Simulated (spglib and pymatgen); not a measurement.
# Bi$_{2}$S$_{2}$O: one structure

A powder of Bi2S2O is tetragonal.

Simulated powder pattern, Cu Kα, λ = 1.54184 Å (kinematic, ideal powder, no thermal factors, no anomalous dispersion; the 18 strongest lines at most, above 1 %, up to 2θ = 90°):

```
2θ (°)  I/Imax (%)
------  ----------
18.95          9.9
25.36           28
25.86          100
29.57           11
32.01           57
34.14          8.3
39.33           20
41.27           38
44.99           12
45.90           24
53.16           16
53.43           30
56.43           14
62.01           11
64.13           11
76.13           10
81.75           11
82.40           11
```

Question: What lattice and cell parameters give these lines?

Answer: Centring P, a = 3.954 Å, b = 3.954 Å, c = 14.051 Å, α = 90.00°, β = 90.00°, γ = 90.00°. Lines: 18.95° (003), 25.36° (004), 25.86° (102), 29.57° (103), 32.01° (110), 34.14° (104), 39.33° (105), 41.27° (114), 44.99° (106), 45.90° (200), 53.16° (204), 53.43° (212), 56.43° (117), 62.01° (215), 64.13° (109), 76.13° (310), 81.75° (314), 82.40° (219). The structure behind the pattern has space group P4/nmm, origin choice 1 (No. 129); the lines alone need not fix it.

Structure: Materials Project mp-1078366, relaxed with DFT. By spglib and pymatgen, symprec 0.01 Å.
